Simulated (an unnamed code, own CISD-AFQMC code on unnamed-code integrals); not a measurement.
CS, SMILES `[C-]#[S+]` (lower singlet) (charge 0, multiplicity 1). This singlet lies 2.98 eV below the relaxed triplet at the level frozen-core full CI/6-31g // B3LYP-D3(BJ)/def2-TZVP (unnamed code).

Cartesian coordinates (Å):
SMILES: [C-]#[S+]
```xyz
2

C      0.7659     0.0000     0.0000
S     -0.7659     0.0000     0.0000
```
Charge 0, spin multiplicity 1.

Frozen-core correlation energies in cc-pVTZ at a geometry from B3LYP-D3(BJ)/def2-TZVP, on an HF energy of -435.35281 Ha (<S^2> = 0.00). Wave-function levels are from the unnamed code, the walk from an own CISD-AFQMC code on the unnamed code integrals (time step 0.005/Ha, trial state from CCSD amplitudes, largest double 0.09).

```
level     correlation energy (mHa)
--------  ------------------------
MP2                         -302.6
CCSD                        -318.6
CCSD(T)                     -339.6
CCSDT(Q)                    -341.9
```

Problem. What correlation energy does phaseless AFQMC give, and where does it lie among these levels?

Solution. -341.3 ± 0.4 mHa (one standard error). AFQMC minus each level: MP2 -38.7 mHa, CCSD -22.8 mHa, CCSD(T) -1.7 mHa, CCSDT(Q) +0.5 mHa.
